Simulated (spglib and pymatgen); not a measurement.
## YAlCu: one structure

```yaml
crystal:
  lattice:
    - [7.01973, 0.00000, 0.00000]
    - [-3.50987, 6.07926, 0.00000]
    - [0.00000, 0.00000, 4.00448]
  atoms:
    - { symbol: Y, position: [0.00000, 0.41419, 0.50000] }
    - { symbol: Y, position: [0.41419, 0.00000, 0.50000] }
    - { symbol: Y, position: [0.58581, 0.58581, 0.50000] }
    - { symbol: Al, position: [0.00000, 0.76737, 0.00000] }
    - { symbol: Al, position: [0.76737, 0.00000, 0.00000] }
    - { symbol: Al, position: [0.23263, 0.23263, 0.00000] }
    - { symbol: Cu, position: [0.33333, 0.66667, 0.00000] }
    - { symbol: Cu, position: [0.66667, 0.33333, 0.00000] }
    - { symbol: Cu, position: [0.00000, 0.00000, 0.50000] }
```

Question: Give the reciprocal lattice vectors (with 2π) and the volume of the Brillouin zone.

Answer: rows in 1/Å:
```
0.8951  0.5168  0.0000
0.0000  1.0335  0.0000
0.0000  0.0000  1.5690
```

Zone volume 1.452 Å⁻³.

Question: Reduce the Γ-centred 4×4×6 Monkhorst–Pack mesh by symmetry and time reversal: how many points are left?

Answer: 16 of 96.

Structure: Materials Project mp-1079361, relaxed with DFT. Worked out with spglib and pymatgen to 0.01 Å.
